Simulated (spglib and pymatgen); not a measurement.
BeGeP2: a form to analyse

Input:

```xyz
8
Lattice="-2.5911 2.5911 5.2010 2.5911 -2.5911 5.2010 2.5911 2.5911 -5.2010" Properties=species:S:1:pos:R:3 pbc="T T T"
Be     0.0000     0.0000     5.2010
Be     2.5911     0.0000     2.6005
Ge     0.0000     0.0000     0.0000
Ge     0.0000     2.5911     2.6005
P      1.2956     1.4272    -1.3003
P     -1.1639     1.2956     6.5013
P      1.2956     1.1639     3.9008
P      3.7550     1.2956     1.3003
```

### Question
Find the space group, the conventional cell and the occupied Wyckoff positions.

### Answer
Tetragonal, point group -42m, Pearson symbol tI16, chalcopyrite structure; the primitive cell holds 8 atoms. Sites, in one of the equivalent choices of origin:

Space group I-42d (No. 122); a = 5.1822 Å, b = 5.1822 Å, c = 10.4021 Å, α = 90.00°, β = 90.00°, γ = 90.00°

```
atom  site  symmetry       x       y       z
----  ----  --------  ------  ------  ------
Be      4b      -4..  0.0000  0.0000  0.5000
Ge      4a      -4..  0.0000  0.0000  0.0000
P       8d       .2.  0.2500  0.2246  0.3750
```

Coordinates from mp-1013527 of the Materials Project (computed, not measured). (spglib and pymatgen; tolerance 0.01 Å.)
